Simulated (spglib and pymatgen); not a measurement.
```cif
data_Ba8Mo4O24Tb4
_chemical_formula_sum 'Ba8 Tb4 Mo4 O24'
_space_group_name_H-M_alt 'Fm-3m'
_space_group_IT_number 225
_space_group_name_Hall '-F 4 2 3'
_cell_length_a 8.53020
_cell_length_b 8.53020
_cell_length_c 8.53020
_cell_angle_alpha 90.000
_cell_angle_beta 90.000
_cell_angle_gamma 90.000
loop_
_atom_site_label
_atom_site_type_symbol
_atom_site_symmetry_multiplicity
_atom_site_Wyckoff_symbol
_atom_site_fract_x
_atom_site_fract_y
_atom_site_fract_z
_atom_site_occupancy
Ba1 Ba 8 c 0.25000 0.25000 0.25000 1
Tb1 Tb 4 b 0.50000 0.50000 0.50000 1
Mo1 Mo 4 a 0.00000 0.00000 0.00000 1
O1 O 24 e 0.00000 0.00000 0.23524 1
```

### Question
Compute the powder pattern for neutron radiation (λ = 1.5401 Å).

### Answer
Simulated powder pattern, neutron, λ = 1.5401 Å (kinematic, ideal powder, no thermal factors, coherent scattering alone; the 30 strongest lines at most, above 1 %, up to 2θ = 90°):

| 2θ (°) | d (Å) | I/Imax (%) | hkl |
|---|---|---|---|
| 17.99 | 4.925 | 1.2 | (111) |
| 20.80 | 4.265 | 26 | (200) |
| 29.59 | 3.016 | 18 | (220) |
| 36.45 | 2.462 | 45 | (222) |
| 42.33 | 2.133 | 95 | (400) |
| 46.34 | 1.957 | 3.4 | (331) |
| 47.62 | 1.907 | 20 | (420) |
| 52.49 | 1.741 | 12 | (422) |
| 55.95 | 1.642 | 5.5 | (511)+(333) |
| 61.42 | 1.508 | 100 | (440) |
| 65.59 | 1.422 | 15 | (442)+(600) |
| 69.63 | 1.349 | 11 | (620) |
| 73.57 | 1.286 | 39 | (622) |
| 77.43 | 1.231 | 48 | (444) |
| 80.28 | 1.194 | 6.3 | (551)+(711) |
| 81.23 | 1.183 | 12 | (640) |
| 84.99 | 1.140 | 15 | (642) |
| 87.80 | 1.111 | 9.2 | (731)+(553) |

The structure is the DFT-relaxed one (GGA, GGA+U or r2SCAN) of Materials Project entry mp-1205597. (spglib and pymatgen; tolerance 0.01 Å.)
